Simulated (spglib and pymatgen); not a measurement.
## LiSc(TlCl3)2 in Fm-3m

```cif
data_Cl24Li4Sc4Tl8
_chemical_formula_sum 'Li4 Sc4 Tl8 Cl24'
_space_group_name_H-M_alt 'Fm-3m'
_space_group_IT_number 225
_space_group_name_Hall '-F 4 2 3'
_cell_length_a 10.15015
_cell_length_b 10.15015
_cell_length_c 10.15015
_cell_angle_alpha 90.000
_cell_angle_beta 90.000
_cell_angle_gamma 90.000
loop_
_atom_site_label
_atom_site_type_symbol
_atom_site_symmetry_multiplicity
_atom_site_Wyckoff_symbol
_atom_site_fract_x
_atom_site_fract_y
_atom_site_fract_z
_atom_site_occupancy
Li1 Li 4 b 0.50000 0.50000 0.50000 1
Sc1 Sc 4 a 0.00000 0.00000 0.00000 1
Tl1 Tl 8 c 0.25000 0.25000 0.25000 1
Cl1 Cl 24 e 0.00000 0.00000 0.24580 1
```

What layers does a cut along (211) meet, and what is the surface unit cell?

Surface mesh 7.177 Å × 17.581 Å, angle 90.0°, area 126.18 Å². The stacking repeats (up to a lateral shift) every 2.072 Å. Layers (atoms within 0.1 Å grouped), per mesh:

```tsv
layer	height (Å)	atoms	formal charge	gap to next (Å)
1	0.02	Cl4	-4	1.04
2	1.05	Cl2 Sc Li Tl2	+4	1.04
```

With formal charges Li +1, Sc +3, Tl +1, Cl -1: every repeat unit of whole layers carries a dipole, Tasker type III (polar); the ideal cut needs charge compensation.

Structure: Materials Project mp-1205649, relaxed with DFT. Worked out with spglib and pymatgen to 0.01 Å.
